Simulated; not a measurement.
DFT, PBE, plane waves, the program's default PAW files, spin-polarised: Fe(100) slab of 6 layers, 1x1, N adatom, atoms displaced (Fe6N), unrelaxed, 7 atoms, spin-polarised from a ferromagnetic start (3 μB on Fe). Basis and mesh were picked for this test and aren't claimed converged.

```yaml
cell: 2.87, 2.87, 18.77 Å; 90, 90, 90°
distance_to_the_nearest_atom: 2.03 to 2.50 Å
task: single point
k mesh: 8×8×1
hamiltonian.xc: pbe
kind_of_files: paw
scf.occupations.method: fermi_dirac
scf.occupations.width: 0.2 eV
output.forces: true
magnetization.spin_polarized: true
binding of workers (--pin): off
k-point pools (--kpoint-pools): 1
memory maximum (--max-ram): 8GiB
accuracy: medium (default)
basis.precision: auto (default)
basis.xc_grid: 2 (default)
scf.eigensolver.kind: auto (default)
scf.convergence.dr2_threshold: 1e-07 (default)
scf.lower_state_search: light (default)
k-points after symmetry (for each spin): 34
bands_at_the_start: 75
electrons: 101
plane waves at Γ: 3003
cutoff (eV): 420
FFT grid: 20×20×128
symmetry_operations: 1
```

Settings of this run: scf.mixing.algorithm = broyden, scf.mixing.preconditioner = kerker; 4 threads.

| iteration | dr2 (eV) | Hψ |
|---|---|---|
| 1 | 1.61e1 | 24004 |
| 2 | 1.81e1 | 8879 |
| 3 | 1.46e1 | 5585 |
| 4 | 6.42e0 | 7060 |
| 5 | 1.55e0 | 9612 |
| 6 | 7.42e-1 | 6589 |
| 7 | 5.68e-1 | 6984 |
| 8 | 3.82e-1 | 9110 |
| 9 | 2.86e-1 | 7355 |
| 10 | 2.67e-1 | 5374 |
| 11 | 2.39e-1 | 5235 |
| 12 | 2.14e-1 | 7603 |
| 13 | 2.00e-1 | 5505 |
| 14 | 1.52e-1 | 8309 |
| … | … | … |
| 43 | 2.21e-2 | 7865 |
| 44 | 1.88e-2 | 7848 |
| 45 | 1.81e-2 | 8599 |
| 46 | 1.14e-2 | 9124 |
| 47 | 1.05e-2 | 9452 |
| 48 | 1.02e-2 | 5334 |
| 49 | 1.02e-2 | 5103 |
| 50 | 8.66e-3 | 6570 |
| … | … | … |
| 78 | 1.09e-6 | 6307 |
| 79 | 1.03e-6 | 7157 |
| 80 | 1.04e-6 | 6188 |
| 81 | 9.80e-7 | 10740 |
| 82 | 6.98e-8 | 33059 |
| 83 | 4.90e-8 | 18430 |
| 84 | 8.76e-9 | 13653 |
| 85 | 8.80e-9 | 10705 |

It converged after 85 SCF iterations (all cycles of the run, searches included).

Question: The cycle is slow. Which setting should be changed?

Answer: Several could match; the one computed here: scf.mixing.preconditioner = auto (default) (30 SCF iterations (all cycles of the run, searches included)), all else kept. The other changes of this size gave: scf.mixing.preconditioner = none (39); scf.mixing.algorithm = auto (default) (52). With more settings changed, the fewest of all runs of this system: scf.mixing.algorithm = auto (default), scf.mixing.preconditioner = auto (default) (20). The first change moves the result by: energy under 0.001 meV/atom, forces (largest component) 0.047 meV/Å, magnetization under 0.001 μB/atom, absolute magnetization under 0.001 μB/atom. Counts are of single runs.

Keys are those of the program.
